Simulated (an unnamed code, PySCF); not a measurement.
Ga(H)(Me)(vinyl) (C₃H₇Ga), SMILES C=[CH][GaH][CH3]. Atoms are numbered in the order given.

```xyz
11

Ga    -0.2660     0.2434     0.3329
H     -1.7219    -0.0461     0.8515
C      0.7658     1.7719     1.0055
H      0.8819     1.6994     2.1001
H      0.2224     2.7124     0.8130
H      1.7663     1.8502     0.5545
C      0.4219    -1.0066    -1.0013
C     -0.3254    -2.0410    -1.4292
H      1.4279    -0.9004    -1.4343
H      0.0295    -2.7633    -2.1781
H     -1.3398    -2.2158    -1.0457
```
Charge 0, spin multiplicity 1.

Geometry optimised at r2SCAN-D4/def2-SVP. The structure was generated by enumeration; whether it is a known compound was not checked. The values are those of a single conformer.

Two levels are set side by side: PBE-D3(BJ)/def2-SVP (unnamed code) and r2SCAN-D4/def2-SVP (unnamed code). Each level has its own optimised geometry; the coordinates shown are those of the second. Frequencies come from the Hessian of PySCF at each geometry. Differences are taken from unrounded values.

```json
[
 {"quantity": "mean bond length (Å)", "r2SCAN-D4": "1.344"},
 {"quantity": "bond Ga1–C3 (Å)", "r2SCAN-D4": "1.963"},
 {"quantity": "bond Ga1–C7 (Å)", "r2SCAN-D4": "1.953"},
 {"quantity": "bond C7–C8 (Å)", "r2SCAN-D4": "1.346"},
 {"quantity": "bond Ga1–H2 (Å)", "r2SCAN-D4": "1.572"},
 {"quantity": "bond C3–H4 (Å)", "r2SCAN-D4": "1.103"},
 {"quantity": "bond C3–H5 (Å)", "r2SCAN-D4": "1.103"},
 {"quantity": "bond C3–H6 (Å)", "r2SCAN-D4": "1.100"},
 {"quantity": "bond C7–H9 (Å)", "r2SCAN-D4": "1.100"},
 {"quantity": "bond C8–H10 (Å)", "r2SCAN-D4": "1.099"},
 {"quantity": "bond C8–H11 (Å)", "r2SCAN-D4": "1.098"},
 {"quantity": "highest harmonic wavenumber (cm⁻¹)", "r2SCAN-D4": "3185"},
 {"quantity": "mean harmonic wavenumber (cm⁻¹)", "r2SCAN-D4": "1355"},
 {"quantity": "zero-point energy (kcal/mol)", "r2SCAN-D4": "52.29"}
]
```

Question: What does PBE-D3(BJ) give, and how far is it from r2SCAN-D4? (Estimate from the structure and the level; the computed values follow.)

Answer: 
```csv
quantity,PBE-D3(BJ),PBE-D3(BJ) minus r2SCAN-D4
mean bond length (Å),1.353,0.009
bond Ga1–C3 (Å),1.978,0.015
bond Ga1–C7 (Å),1.967,0.013
bond C7–C8 (Å),1.352,0.006
bond Ga1–H2 (Å),1.589,0.017
bond C3–H4 (Å),1.110,0.007
bond C3–H5 (Å),1.110,0.007
bond C3–H6 (Å),1.107,0.007
bond C7–H9 (Å),1.107,0.007
bond C8–H10 (Å),1.107,0.007
bond C8–H11 (Å),1.106,0.007
highest harmonic wavenumber (cm⁻¹),3115,-70
mean harmonic wavenumber (cm⁻¹),1321,-34
zero-point energy (kcal/mol),50.97,-1.32
```
